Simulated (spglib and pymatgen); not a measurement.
Space group Imma (No. 74); a = 7.2508 Å, b = 10.2331 Å, c = 7.3982 Å, α = β = γ = 90.00°

```csv
atom,site,symmetry,x,y,z
Cd,4d,.2/m.,0.2500,0.2500,0.7500
Cd,4a,2/m..,0.0000,0.0000,0.0000
Sb,4c,.2/m.,0.2500,0.2500,0.2500
Sb,4b,2/m..,0.0000,0.0000,0.5000
O,16j,1,0.2934,0.1177,0.0633
O,4e,mm2,0.0000,0.2500,0.1532
O,8h,m..,0.0000,0.0968,0.7359
```

### Question
Decompose the zone-centre vibrations into irreducible representations and say which are IR or Raman active.

### Answer
Point group mmm, 22 atoms in the primitive cell, 66 modes. Γ = 6Ag + 4B1g + 5B2g + 6B3g + 8Au + 14B1u + 12B2u + 11B3u. Acoustic: B1u + B2u + B3u. IR active: 13B1u + 11B2u + 10B3u. Raman active: 6Ag + 4B1g + 5B2g + 6B3g. Silent: 8Au. (Labels as in phonopy's character tables, standard setting.)

Coordinates from mp-16281 of the Materials Project (computed, not measured). Analysis: spglib and pymatgen, 0.01 Å.
